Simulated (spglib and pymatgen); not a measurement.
```
CELL_PARAMETERS angstrom
      8.06117     0.00000     0.00000
      0.00000     3.89677     0.00000
      0.00000     0.00000     7.45908
ATOMIC_POSITIONS crystal
  Cu 0.50000 0.00000 0.50000
  Cu 0.00000 0.00000 0.00000
  H  0.68816 0.12751 0.08578
  H  0.31184 0.87249 0.91422
  H  0.81184 0.87249 0.58578
  H  0.18816 0.12751 0.41422
  H  0.68816 0.87249 0.91422
  H  0.31184 0.12751 0.08578
  H  0.81184 0.12751 0.41422
  H  0.18816 0.87249 0.58578
  Cl 0.50000 0.64882 0.74646
  Cl 0.50000 0.35118 0.25354
  Cl 0.00000 0.35118 0.24646
  Cl 0.00000 0.64882 0.75354
  O  0.75883 0.00000 0.00000
  O  0.24117 0.00000 0.00000
  O  0.74117 0.00000 0.50000
  O  0.25883 0.00000 0.50000
```

**Question.** Convert this structure to an XYZ file.

**Answer.** 
```xyz
18
Lattice="8.0612 0.0000 0.0000 0.0000 3.8968 0.0000 0.0000 0.0000 7.4591" Properties=species:S:1:pos:R:3 pbc="T T T"
Cu     4.0306     0.0000     3.7295
Cu     0.0000     0.0000     0.0000
H      5.5474     0.4969     0.6398
H      2.5138     3.3999     6.8192
H      6.5444     3.3999     4.3694
H      1.5168     0.4969     3.0897
H      5.5474     3.3999     6.8192
H      2.5138     0.4969     0.6398
H      6.5444     0.4969     3.0897
H      1.5168     3.3999     4.3694
Cl     4.0306     2.5283     5.5679
Cl     4.0306     1.3685     1.8912
Cl     0.0000     1.3685     1.8384
Cl     0.0000     2.5283     5.6207
O      6.1171     0.0000     0.0000
O      1.9441     0.0000     0.0000
O      5.9747     0.0000     3.7295
O      2.0865     0.0000     3.7295
```

The structure is the DFT-relaxed one (GGA, GGA+U or r2SCAN) of Materials Project entry mp-23875. By spglib and pymatgen, symprec 0.01 Å.
